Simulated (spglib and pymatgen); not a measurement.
TaCu3TeSe2S: monoclinic, a = 8.1421 Å, b = 8.1587 Å, c = 5.7664 Å, α = 90.00°, β = 91.63°, γ = 90.00°.

Task: Give the spacings of the planes (112) and (130) and the angle between them.

Result: d(112) = 2.557 Å, d(130) = 2.579 Å, angle between normals 66.1°; both lie in the zone [-3 1 1].

Task: Compute d for (0 3 -1) and (3 -1 -1) and their interplanar angle.

Result: d(0 3 -1) = 2.460 Å, d(3 -1 -1) = 2.375 Å, angle between normals 95.6°; both lie in the zone [-4 -3 -9].

Task: Give the spacings of the planes (322) and (2 -1 3) and the angle between them.

Result: d(322) = 1.758 Å, d(2 -1 3) = 1.682 Å, angle between normals 42.6°; both lie in the zone [8 -5 -7].

Structure: Materials Project mp-1218006, relaxed with DFT. By spglib and pymatgen, symprec 0.01 Å.
